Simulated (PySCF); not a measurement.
These are PBE-D3(BJ)/def2-TZVP // CAM-B3LYP-D3(BJ)/def2-TZVP run with PySCF values and carry that method's errors.

```python
import json, numpy as np
from pyscf import gto, dft
from fastk import lowrank_exchange
atoms = """
N     -1.522816     0.042954    -0.112523
Al     0.031249    -0.368909    -0.862893
N      1.525080    -0.071784     0.047015
H     -1.641432     0.447784     0.803353
H     -2.417630    -0.092915    -0.552274
H      2.448379    -0.271040    -0.299929
H      1.577170     0.313909     0.977250
"""
def scf(charge, spin, dm0=None):
    mol = gto.M(atom=atoms, basis='def2-tzvp', ecp={}, charge=charge, spin=spin, verbose=4, max_memory=3780)
    mf = dft.KS(mol, xc='pbe').density_fit(auxbasis="def2-universal-jkfit")
    mf.disp = 'd3bj'
    mf.grids.level = 3
    mf.conv_tol = 1e-8
    mf.max_cycle = 60
    mf.kernel(dm0)
    if not mf.converged:
        mf = mf.newton().run(mf.mo_coeff, mf.mo_occ).undo_soscf()
    return mf
mf = scf(0, 1)
lowrank_exchange(mf)  # same exchange matrices as the stock routine, built faster for response steps
mo, _, stable, _ = mf.stability(return_status=True)
if not stable:
    mf.kernel(mf.make_rdm1(mo, mf.mo_occ))
e, occ = np.ravel(mf.mo_energy), np.ravel(mf.mo_occ)
ev = 27.211386245988
occupied, empty = np.sort(e[occ > 0]) * ev, np.sort(e[occ == 0]) * ev
print("highest occupied levels (eV):", np.round(occupied[-6:], 3))
print("lowest empty levels (eV):", np.round(empty[:6], 3))
res = dict(converged=bool(mf.converged), energy=mf.e_tot, dispersion=float(mf.get_dispersion()) if mf.do_disp() else 0.0, nlc=bool(mf.do_nlc()), nao=mf.mol.nao, cycles=mf.cycles,
           occupied=occupied[-8:].tolist(), empty=empty[:8].tolist(), dipole=mf.dip_moment().tolist(), s2=float(mf.spin_square()[0]),
           mulliken=mf.mulliken_pop(verbose=3)[1].tolist(), meta_lowdin=mf.mulliken_meta(verbose=3)[1].tolist())
res["spin_pop"] = mf.mulliken_spin_pop(verbose=3)[1].tolist()
json.dump(res, open("result.json", "w"))
```

Output (fastk is a local helper that only speeds up exchange builds; the second block of atomic charges is the meta-Löwdin one):

```
nuclear repulsion = 93.793383919505
number of shells = 51
number of NR pGTOs = 187
number of NR cGTOs = 123
basis = def2-tzvp
ecp = {}

******** <class 'pyscf.df.df_jk.DFUKS'> ********
method = DFUKS
initial guess = minao
damping factor = 0
level_shift factor = 0
DIIS = <class 'pyscf.scf.diis.CDIIS'>
diis_start_cycle = 1
diis_space = 8
diis_damp = 0
SCF conv_tol = 1e-08
SCF conv_tol_grad = None
SCF max_cycles = 60
direct_scf = False
number electrons alpha = 16  beta = 15
XC library pyscf.dft.libxc version 7.1.2
    S. Lehtola, C. Steigemann, M. J. T. Oliveira, and M. A. L. Marques,  SoftwareX 7, 1–5 (2018)
XC functionals = pbe
    J. P. Perdew, K. Burke, and M. Ernzerhof,  Phys. Rev. Lett. 77, 3865 (1996)
    J. P. Perdew, K. Burke, and M. Ernzerhof,  Phys. Rev. Lett. 78, 1396 (1997)
    J. P. Perdew, K. Burke, and M. Ernzerhof,  Phys. Rev. Lett. 77, 3865 (1996)
    J. P. Perdew, K. Burke, and M. Ernzerhof,  Phys. Rev. Lett. 78, 1396 (1997)
radial grids:
    Treutler-Ahlrichs [JCP 102, 346 (1995); DOI:10.1063/1.469408] (M4) radial grids

becke partition: Becke, JCP 88, 2547 (1988); DOI:10.1063/1.454033
grids dens level: 3
symmetrized grids: False
small_rho_cutoff = 0
tot grids = 86216
Calc dispersion correction with DFTD3.
Parameters: xc=pbe, version=d3bj, atm=False
init E= -354.190728485788
  alpha nocc = 16  HOMO = -0.164751020286626  LUMO = -0.0494119015385059
  beta  nocc = 15  HOMO = -0.313236431611256  LUMO = -0.16475102028663

WARN: HOMO -0.164751020286626 >= LUMO -0.16475102028663

cycle= 1 E= -353.993437564671  delta_E= 0.197  |g|= 0.607  |ddm|= 1.48
  alpha nocc = 16  HOMO = -0.0474647492709828  LUMO = 0.0522239049597388
  beta  nocc = 15  HOMO = -0.0721057401836255  LUMO = -0.045193691000523
  HOMO = -0.047464749271  LUMO = -0.0451936910005  gap/eV = 0.06180
cycle= 2 E= -352.910286928922  delta_E= 1.08  |g|= 1.43  |ddm|= 1.71
  alpha nocc = 16  HOMO = -0.126225010958187  LUMO = 0.000570525649890823
  beta  nocc = 15  HOMO = -0.2194471733051  LUMO = -0.0824690147995746
  HOMO = -0.126225010958  LUMO = -0.0824690147996  gap/eV = 1.19066
cycle= 3 E= -354.14026641957  delta_E= -1.23  |g|= 0.148  |ddm|= 1.58
  alpha nocc = 16  HOMO = -0.169997919260584  LUMO = -0.000679766706185006
  beta  nocc = 15  HOMO = -0.206656806968415  LUMO = -0.114528597089659
  HOMO = -0.169997919261  LUMO = -0.11452859709  gap/eV = 1.50940
cycle= 4 E= -354.155818561982  delta_E= -0.0156  |g|= 0.0517  |ddm|= 0.36
  alpha nocc = 16  HOMO = -0.163582082382966  LUMO = 0.00740650779891194
  beta  nocc = 15  HOMO = -0.199414898855678  LUMO = -0.101554185175765
  HOMO = -0.163582082383  LUMO = -0.101554185176  gap/eV = 1.68787
cycle= 5 E= -354.157347014583  delta_E= -0.00153  |g|= 0.00908  |ddm|= 0.0701
  alpha nocc = 16  HOMO = -0.163184353680016  LUMO = 0.00716365625541261
  beta  nocc = 15  HOMO = -0.201098348939788  LUMO = -0.100032446834785
  HOMO = -0.16318435368  LUMO = -0.100032446835  gap/eV = 1.71845
cycle= 6 E= -354.157369915188  delta_E= -2.29e-05  |g|= 0.00208  |ddm|= 0.00665
  alpha nocc = 16  HOMO = -0.163139076721095  LUMO = 0.00718059438260311
  beta  nocc = 15  HOMO = -0.201291703022237  LUMO = -0.099655780014146
  HOMO = -0.163139076721  LUMO = -0.0996557800141  gap/eV = 1.72747
cycle= 7 E= -354.15737136186  delta_E= -1.45e-06  |g|= 0.000634  |ddm|= 0.00198
  alpha nocc = 16  HOMO = -0.163214790744856  LUMO = 0.00716326042725933
  beta  nocc = 15  HOMO = -0.20129330614321  LUMO = -0.0996809525359943
  HOMO = -0.163214790745  LUMO = -0.099680952536  gap/eV = 1.72884
cycle= 8 E= -354.157371548099  delta_E= -1.86e-07  |g|= 0.000278  |ddm|= 0.000893
  alpha nocc = 16  HOMO = -0.163210459790715  LUMO = 0.00717829214087352
  beta  nocc = 15  HOMO = -0.20128323283493  LUMO = -0.0996737778291781
  HOMO = -0.163210459791  LUMO = -0.0996737778292  gap/eV = 1.72892
cycle= 9 E= -354.157371570482  delta_E= -2.24e-08  |g|= 0.0002  |ddm|= 0.000277
  alpha nocc = 16  HOMO = -0.163207541898348  LUMO = 0.00718509708257972
  beta  nocc = 15  HOMO = -0.201280271338521  LUMO = -0.0996705085240031
  HOMO = -0.163207541898  LUMO = -0.099670508524  gap/eV = 1.72893
cycle= 10 E= -354.157371588419  delta_E= -1.79e-08  |g|= 4.31e-05  |ddm|= 0.00014
  alpha nocc = 16  HOMO = -0.163207145914839  LUMO = 0.00718633368224485
  beta  nocc = 15  HOMO = -0.201282592347883  LUMO = -0.099670024893328
  HOMO = -0.163207145915  LUMO = -0.0996700248933  gap/eV = 1.72893
cycle= 11 E= -354.157371589578  delta_E= -1.16e-09  |g|= 8.12e-06  |ddm|= 4.04e-05
  alpha nocc = 16  HOMO = -0.163209579268106  LUMO = 0.0071853534265221
  beta  nocc = 15  HOMO = -0.201285225641857  LUMO = -0.0996725754533792
  HOMO = -0.163209579268  LUMO = -0.0996725754534  gap/eV = 1.72893
Extra cycle  E= -354.157371589582  delta_E= -3.58e-12  |g|= 1.04e-05  |ddm|= 1.42e-05
converged SCF energy = -354.157371589582  <S^2> = 0.75225637  2S+1 = 2.0022551
uhf_internal: lowest eigs of H = [0.48735213 0.48872081 0.50322144]
<class 'pyscf.df.df_jk.DFUKS'> wavefunction is stable in the internal stability analysis
highest occupied levels (eV): [-8.91  -6.193 -6.124 -5.493 -5.477 -4.441]
lowest empty levels (eV): [-2.712 -0.711  0.125  0.189  0.196  0.348]
Calc dispersion correction with DFTD3.
Parameters: xc=pbe, version=d3bj, atm=False
Dipole moment(X, Y, Z, Debye): -0.03055,  0.36717,  0.85081
 ** Mulliken atomic charges   ( Nelec_alpha | Nelec_beta ) **
charge of  0N =     -0.58398  (     3.79948      3.78450 )
charge of  1Al =      0.30576  (     6.80605      5.88819 )
charge of  2N =     -0.58400  (     3.79948      3.78452 )
charge of  3H =      0.20785  (     0.40904      0.38311 )
charge of  4H =      0.22326  (     0.38846      0.38828 )
charge of  5H =      0.22326  (     0.38845      0.38828 )
charge of  6H =      0.20785  (     0.40904      0.38311 )
 ** Mulliken pop alpha/beta on meta-lowdin orthogonal AOs **
 ** Mulliken atomic charges   ( Nelec_alpha | Nelec_beta ) **
charge of  0N =     -0.73410  (     3.88210      3.85201 )
charge of  1Al =      0.54528  (     6.67416      5.78055 )
charge of  2N =     -0.73411  (     3.88209      3.85202 )
charge of  3H =      0.22548  (     0.39895      0.37557 )
charge of  4H =      0.23599  (     0.38187      0.38214 )
charge of  5H =      0.23598  (     0.38187      0.38214 )
charge of  6H =      0.22548  (     0.39895      0.37557 )
 ** Mulliken Spin Density (per atom)  **
spin density of  0 N =      0.01498
spin density of  1 Al =      0.91785
spin density of  2 N =      0.01496
spin density of  3 H =      0.02593
spin density of  4 H =      0.00017
spin density of  5 H =      0.00017
spin density of  6 H =      0.02594
```

Cost: roughly 2.3 core-minutes.
